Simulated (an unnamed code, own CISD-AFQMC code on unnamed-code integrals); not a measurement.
CHN, SMILES `[C-]#[NH+]` (charge 0, multiplicity 1).

Cartesian coordinates (Å):
```xyz
3

C      1.0484    -0.4248     0.0000
N     -0.0526    -0.0470     0.0000
H     -0.9958     0.2767     0.0000
```
Charge 0, multiplicity 1.

Frozen-core correlation energies in cc-pVTZ at a geometry from B3LYP-D3(BJ)/def2-TZVP, on an HF energy of -92.89265 Ha (<S^2> = 0.00). Wave-function levels are from the unnamed code, the walk from an own CISD-AFQMC code on the unnamed code integrals (time step 0.005/Ha, trial state from CCSD amplitudes, largest double 0.07).

| level | correlation energy (mHa) |
|---|---|
| MP2 | -332.0 |
| CCSD | -341.4 |
| CCSD(T) | -358.5 |
| CCSDT(Q) | -359.8 |

Problem. What correlation energy does phaseless AFQMC give, and where does it lie among these levels?

Solution. -359.4 ± 0.3 mHa (one standard error). AFQMC minus each level: MP2 -27.4 mHa, CCSD -18.0 mHa, CCSD(T) -0.9 mHa, CCSDT(Q) +0.3 mHa.
